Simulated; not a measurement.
**Quick settings and what they miss: GaAu (P1, 8 atoms in the cell)**

Self-consistent single point.

```
GaAu
1.0
    6.25732     0.00000     0.00000
    0.00000     3.64196     0.00000
    0.00000     0.00000     6.25879
Ga Au
4 4
Cartesian
  4.23064   0.85643   0.54135
  1.98709   2.71388   5.71491
  5.16089   2.70988   3.61115
  1.15436   0.91783   2.68320
  3.18815   0.90064   4.34813
  3.10307   2.75059   1.94655
  6.20616   2.72467   1.14180
 -0.00108   0.99392   5.04807
```

Computed with LDA (PW92), PAW files made with PBE (plane waves).

Base settings: basis.ecutwfc = 30.9 Ry; kpoints.mp_grid.grid = 3 5 3; hamiltonian.xc = lda; hamiltonian.pseudopotentials = {kind: paw} (the program's default PAW files); scf.occupations.method = methfessel_paxton; scf.occupations.width = 0.0073 Ry.

Tight run (finer mesh or higher cutoff; not a proven limit): basis.ecutwfc: 30.9 Ry → 43.4 Ry; kpoints.mp_grid.grid: 3 5 3 → 5 7 5; scf.convergence.dr2_threshold: default (1e-07 eV) → 1e-09 eV. It gave Fermi level (on the code's own zero) 14.88 eV; pressure -5.08 GPa; largest force (vector length) 0.611 eV/Å.

Quick runs, as changes from the base:
- A: the base itself
- B: basis.ecutwfc: 30.9 Ry → 15.4 Ry; kpoints.mp_grid.grid: 3 5 3 → 4 4 4; scf.occupations.method: methfessel_paxton → fermi_dirac; scf.occupations.width: 0.0073 Ry → 0.0147 Ry; kpoints.mp_grid.shift: default → 0.5 0.5 0.5
- C: basis.ecutwfc: 30.9 Ry → 24.6 Ry; kpoints.mp_grid.grid: 3 5 3 → 2 2 2; scf.occupations.width: 0.0073 Ry → 0.0147 Ry; scf.convergence.dr2_threshold: default (1e-07 eV) → 0.0001 eV
- D: basis.ecutwfc: 30.9 Ry → 18.4 Ry; kpoints.mp_grid.grid: 3 5 3 → 3 3 3
- E: basis.ecutwfc: 30.9 Ry → 15.4 Ry; kpoints.mp_grid.grid: 3 5 3 → 2 2 2; scf.occupations.method: methfessel_paxton → fermi_dirac; scf.occupations.width: 0.0073 Ry → 0.0147 Ry

Energies are extrapolated to zero smearing width, which holds to low order in the width alone.

The count of work is k-points × plane waves × bands × iterations; it is no time. 

Pressures in the table are the program's without its Pulay estimate, at a fixed set of plane waves; the tight run's value above holds the estimate.

The starting cell comes from a database of computed structures (which also holds hypothetical and non-ambient phases and stackings), without a prior relaxation at this level. Its atoms were displaced at random from the sites of space group no. 62. In the base run, with a pressure of about -5 GPa the cell is away from its equilibrium volume at this level. Without a gap this mesh is coarse (it stands for a supercell whose shortest vector is 18 Å).

```csv
run,energy less tight (meV/atom),pressure less tight (GPa),largest miss in a force vector (eV/Å),count of work / tight
A,-2.2,0.09,0.071,0.12
B,5268.2,-247.15,0.559,0.058
C,-111.6,-2.88,0.282,0.019
D,1052.3,-68.71,0.205,0.029
E,5141.4,-249.07,0.572,0.014
```

Among the runs at the tight run's level, the energy misses run from 2.2 to 5268.2 meV/atom.

Left out of this page: 1 run of the series outside the window shown, repeating another row's setting, or not comparable.

Keys are those of the program.
